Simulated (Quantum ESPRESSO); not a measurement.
# Dipole at the next field: 1T-HgClI, 1 layer

Method. Quantum ESPRESSO 7.5, PBE, PseudoDojo norm-conserving; sawtooth field along the normal with dipole correction, ions clamped, threshold 1e-9 Ry; cell area 15.328 Å².

| field (V/Å) | dipole (e Å a cell) |
| --- | --- |
| 0 | −0.06987 |
| 0.1 | −0.02927 |
| 0.2 | 0.01145 |

To predict: What is the dipole at −0.2 V/Å, and what electrostatic thickness 4πα/A follows from the rows?

**Worked estimate.** The slope is (0.01145 − (−0.06987))/0.2 = 0.4066 e Å²/V, so 4πα/A = 180.95 × 0.4066/15.328 = 4.80 Å. Linear response gives p = −0.06987 + 0.4066 × (−0.2) = −0.15119 e Å; a parabola through the three rows gives −0.15071.

**The withheld run.** p = −0.15104 e Å. The line misses by 0.2 % of the induced dipole and the parabola by 0.4 %. The response is linear over this range.

**Limits.** Electrons alone respond; local and semilocal functionals tend to overscreen.

Wall times in the study that this comes from, which may hold more runs than are used here (Quantum ESPRESSO's pw.x, SCF, PBE, HgICl, 3 atoms, k-mesh 12×12×1, cutoff 62 Ry): 4 runs, 2 to 2.2 min each, on 4 MPI ranks of Arm Neoverse V1, shared host.
